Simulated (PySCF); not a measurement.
Gas-phase reaction: 3 Sn(CH3)4 ⇌ 3 SnH2 + 3 H2 + 4 C3H6 (propylene)

Method: PySCF energies plus ideal-gas RRHO corrections (1 bar). † marks an energy on the PBE0/def2-TZVP geometry and frequencies; other levels use their own. CCSD(T) freezes the core. All species are closed-shell singlets. Sn: scalar-relativistic def2 core potential, no spin-orbit coupling. SnH2: computed as isolated molecules; such fragments, hydroxides, amides, oligomers or adducts are transient or little studied in the gas. CCSD(T) isn't extrapolated to the basis-set limit.

PBE/def2-TZVP† gives ΔH°(298 K) = 781 kJ.

**Question.** What do CCSD(T)/def2-SVP†, LDA/def2-TZVP†, PBE/def2-SVP give?

**Answer.** CCSD(T)/def2-SVP†: 722 kJ; LDA/def2-TZVP†: 973 kJ; PBE/def2-SVP: 739 kJ. For scale, ΔH°(298 K) is 781 kJ at this level, 846 kJ at ωB97M-V/def2-TZVP†, and runs from -39 to 973 kJ over the 16 levels computed.
